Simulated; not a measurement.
## TiSi in Cmcm

Space group Cmcm (No. 63); a = 3.5224 Å, b = 9.4003 Å, c = 3.6073 Å, α = 90.00°, β = 90.00°, γ = 90.00°

```json
[
 {"atom": "Si", "site": "4c", "symmetry": "m2m", "x": "0.0000", "y": "0.5834", "z": "0.2500"},
 {"atom": "Ti", "site": "4c", "symmetry": "m2m", "x": "0.0000", "y": "0.1442", "z": "0.7500"}
]
```

All Ti atoms are moved by 0.15 Å along [110], the rest is kept.

What space group results, and how do the sites split?

Monoclinic, point group m (order 2, from 8), Pearson symbol mP4. Geometry alone; nothing is said of energy. Sites in one of the equivalent settings:

Space group Pm (No. 6); a = 3.522 Å, b = 3.607 Å, c = 5.019 Å, α = γ = 90.00°, β = 110.54°

```tsv
atom	site	symmetry	x	y	z
Si	1b	m	0.5834	0.5000	0.1669
Si	1a	m	0.4166	0.0000	0.8331
Ti	1b	m	0.8558	0.5000	0.6817
Ti	1a	m	0.1442	0.0000	0.2586
```

The structure was relaxed: PBE, not spin-polarised, no dispersion term. The cell is a decorated prototype, which may or may not be a known phase. Analysis: spglib and pymatgen, 0.01 Å.
